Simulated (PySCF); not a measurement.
Gas-phase reaction: TaF5 + O3 ⇌ TaOF3 + 2 FO

Method: PySCF energies plus ideal-gas RRHO corrections (1 bar). † marks an energy on the PBE0/def2-TZVP geometry and frequencies; other levels use their own. Open shells (unrestricted): FO (multiplicity 2, electronic degeneracy 4); the rest are closed-shell singlets. Spin-orbit splitting is ignored; it lowers the true energy and changes the entropy of FO. Ta: scalar-relativistic def2 core potential, no spin-orbit coupling. TaOF3: computed as isolated molecules; such fragments, hydroxides, amides, oligomers or adducts are transient or little studied in the gas. The harmonic model lacks anharmonicity and excited electronic states, which grow with temperature; levels with a mode under 35 cm⁻¹ are left out. Strong static correlation: O3. Soft modes under 120 cm⁻¹ make the harmonic entropy rough for TaF5.

| level | ΔE electronic, kJ | ΔH°(298 K), kJ | ΔS°(298 K), J/K | ΔG°(1000 K), kJ |
|---|---|---|---|---|
| HF/def2-TZVP† | 258 | 250 | 172 | 79 |
| M06-2X/def2-TZVP† | 492 | 485 | 172 | 314 |
| PBE/def2-SVP | 564 | 558 | 172 | 388 |
| PBE0/def2-QZVP† | 504 | 496 | 172 | 325 |
| PBE0/def2-SVP† | 510 | 503 | 172 | 332 |
| ωB97M-V/def2-TZVP† | 503 | 496 | 172 | 325 |
| ωB97X-V/def2-TZVP† | 497 | 490 | 172 | 318 |
ΔH° is lowest at HF/def2-TZVP† and highest at PBE/def2-SVP. No reference value is set beside these.
